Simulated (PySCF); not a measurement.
Gas-phase reaction: VOF₃ + 2 FO = VF₅ + O₃

Computed with PySCF (xtb for GFN2) and rigid-rotor harmonic-oscillator thermochemistry at 1 bar. † marks an energy on the PBE0/def2-TZVP geometry and frequencies; other levels use their own. MP2 and CCSD(T) freeze the core. 6-31G* has spherical d functions here. Open shells (unrestricted): FO (multiplicity 2, electronic degeneracy 4); the rest are closed-shell singlets. GFN2 has no spin-polarisation term. Spin-orbit splitting is ignored; it lowers the true energy and changes the entropy of FO. B3LYP is the form with VWN-RPA correlation. MP2 isn't extrapolated to the basis-set limit; its ΔH°(298 K) is -260.0 kJ in def2-SVP and -296.1 kJ in def2-TZVPP. CCSD(T) isn't extrapolated to the basis-set limit; its ΔH°(298 K) is -225.9 kJ in def2-SVP and -272.2 kJ in def2-TZVPP. The harmonic model lacks anharmonicity and excited electronic states, which grow with temperature; levels with a mode under 35 cm⁻¹ are left out. Strong static correlation: O₃. Soft modes under 120 cm⁻¹ make the harmonic entropy rough for VF₅. Warning, large T1 diagnostic: O₃, VF₅, VOF₃ (CCSD(T)/def2-SVP†).

```csv
level,"ΔE electronic, kJ","ΔH°(298 K), kJ","ΔS°(298 K), J/K","ΔG°(1400 K), kJ"
B3LYP/6-31G*,-294,-288,-175,-47
CCSD(T)/def2-SVP†,-233,-226,-175,15
GFN2-xTB,-691,-685,-176,-443
HF/6-31G*,16,26,-178,274
HF/def2-TZVP†,8,15,-175,256
M06-2X/def2-TZVP†,-270,-263,-175,-21
MP2/def2-SVP†,-267,-260,-175,-19
PBE/def2-SVP,-367,-362,-174,-123
PBE0/def2-QZVP†,-302,-295,-175,-53
LDA/def2-TZVP†,-467,-460,-175,-219
ωB97M-V/def2-TZVP†,-282,-275,-175,-34
```
ΔH° is lowest at GFN2-xTB and highest at HF/6-31G*. No reference value is set beside these.
